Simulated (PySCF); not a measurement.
Gas-phase reaction: 2 CH₂F + 3 C₂H₄ → 2 CH₂CHF + C₄H₁₀ (n-butane)

Method: PySCF energies (xtb for GFN2) plus ideal-gas RRHO corrections (1 bar). † marks an energy on the PBE0/def2-TZVP geometry and frequencies; other levels use their own. MP2 freezes the core. 6-31G* has spherical d functions here. Open shells (unrestricted): CH₂F (multiplicity 2); the rest are closed-shell singlets. GFN2 has no spin-polarisation term. B3LYP is the form with VWN-RPA correlation. CH₂F: computed as isolated molecules; such fragments, hydroxides, amides, oligomers or adducts are transient or little studied in the gas. MP2 isn't extrapolated to the basis-set limit.

```json
[
 {"level": "B3LYP/def2-TZVP†", "ΔH°(298 K), kJ": "…"},
 {"level": "GFN2-xTB", "ΔH°(298 K), kJ": "-666"},
 {"level": "HF/6-31G*", "ΔH°(298 K), kJ": "-393"},
 {"level": "HF/def2-TZVP†", "ΔH°(298 K), kJ": "…"},
 {"level": "M06-2X/def2-TZVP†", "ΔH°(298 K), kJ": "…"},
 {"level": "MP2/def2-TZVPP†", "ΔH°(298 K), kJ": "-531"},
 {"level": "PBE/def2-SVP", "ΔH°(298 K), kJ": "-540"},
 {"level": "PBE/def2-TZVP†", "ΔH°(298 K), kJ": "-504"},
 {"level": "PBE0/def2-SVP†", "ΔH°(298 K), kJ": "-543"},
 {"level": "r2SCAN/def2-TZVP†", "ΔH°(298 K), kJ": "…"},
 {"level": "ωB97X-V/def2-TZVP†", "ΔH°(298 K), kJ": "-523"}
]
```

Q: Fill in the missing entries.

A: 
- B3LYP/def2-TZVP†, ΔH°(298 K), kJ: -461
- HF/def2-TZVP†, ΔH°(298 K), kJ: -353
- M06-2X/def2-TZVP†, ΔH°(298 K), kJ: -515
- r2SCAN/def2-TZVP†, ΔH°(298 K), kJ: -491
